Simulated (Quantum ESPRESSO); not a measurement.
# Convergence study of the SCF threshold for GaN (P3m1, 4 atoms in the cell)

```xyz
4
Lattice="3.1804 0.0000 0.0000 -1.5902 2.7543 0.0000 0.0000 0.0000 5.1744" Properties=species:S:1:pos:R:3 pbc="T T T"
Ga     1.5902     0.9181     2.6372
Ga     0.0000     1.8362     0.0000
N      1.5902     0.9181     4.5380
N      0.0000     1.8362     1.9508
```

Level of theory: PBEsol, GBRV 1.5 ultrasoft (PBESOL) pseudopotentials (plane waves; Quantum ESPRESSO 7.5).

Base settings: ecutwfc = 50 Ry; ecutrho = 250 Ry; occupations = smearing; smearing = fermi-dirac; degauss = 0.00147 Ry; potentials = {Ga: ga_pbesol_v1.4.uspp.F.UPF, N: n_pbesol_v1.2.uspp.F.UPF}; K_POINTS = automatic 5 5 2 0 0 0; conv_thr = 1e-11 Ry.

The mesh stays at the base's, so the ladder's end is converged at best in this setting alone.

Only quantities that move along the ladder and can be compared are tabulated; the gap is left out on so coarse a mesh.

The count of work is k-points × plane waves × bands × iterations; it is no time. 

The starting cell has typed, rounded lattice constants, without a prior relaxation at this level. Its lattice was rescaled by up to half a per cent. One atom was moved a little off its site on purpose. In the base run, forces exceed 1 eV/Å.

```tsv
conv_thr	free energy less the last step's (meV/atom)	pressure (GPa)	largest difference of a force vector from the last step's (eV/Å)	count of work / last
0.0073 Ry	13.28	55.74	2.672	0.33
0.00073 Ry	0.09	13.02	0.055	0.47
7.3e-05 Ry	0.09	13.02	0.055	0.47
7.3e-06 Ry	0.01	6.90	0.063	0.53
7.3e-07 Ry	0.00	0.33	0.005	0.67
7.3e-08 Ry	0.00	0.33	0.005	0.67
7.3e-09 Ry	0.00	0.77	0.001	0.73
7.3e-10 Ry	0.00	0.88	0.000	0.80
1e-11 Ry	0.00	0.89	0.000	0.93
7.3e-12 Ry	0.00	0.89	0.000	0.93
7.3e-14 Ry	0.00	0.89	0.000	1.0
```

Coarsest conv_thr that holds the pressure within 1 GPa of the last step, with all finer ones: 7.3e-07 Ry; the step before is off by 6.0 GPa.

Coarsest conv_thr that holds the free energy within 2 meV/atom of the last step, with all finer ones: 0.00073 Ry; the step before is off by 13 meV/atom.

Coarsest conv_thr that holds the forces within 0.005 eV/Å of the last step, with all finer ones: 7.3e-07 Ry; the step before is off by 0.063 eV/Å.

Two neighbours can agree and both be off: 0.00073 Ry and 7.3e-05 Ry differ by 0.00 GPa in the pressure, yet lie about 12 GPa from the last step.
